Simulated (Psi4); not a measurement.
Approach curve of the dimer CH3Cl ··· CF4 (SMILES CCl and FC(F)(F)F). Monomers: optimised at B3LYP-D3(BJ) (def2-TZVP), held rigid. Orientation: lowest of the rigid-body minima from ten starts at GFN2-xTB. Only R, the distance of the centres of mass, is varied, so the lowest point isn't the relaxed dimer.

Computed with SAPT0/jun-cc-pVDZ, frozen core (Psi4).

Components in kJ/mol:

```
R / Å  electrostatics  exchange  induction  dispersion  total
-----  --------------  --------  ---------  ----------  -----
2.97           -43.42     98.79      -4.26      -18.01  33.11
3.21           -21.42     45.16      -2.03      -11.59  10.12
3.35           -14.40     28.52      -1.31       -9.03   3.78
3.57            -7.99     13.82      -0.67       -6.16  -1.01
3.76            -5.01      7.38      -0.39       -4.48  -2.51
3.99            -3.02      3.43      -0.22       -3.08  -2.89
4.26            -1.80      1.38      -0.12       -2.03  -2.57
4.59            -1.06      0.44      -0.07       -1.25  -1.94
5.08            -0.55      0.08      -0.03       -0.65  -1.16
5.78            -0.26      0.01      -0.01       -0.29  -0.56
6.78            -0.11      0.00       0.00       -0.11  -0.22
8.10            -0.04      0.00       0.00       -0.04  -0.08
```
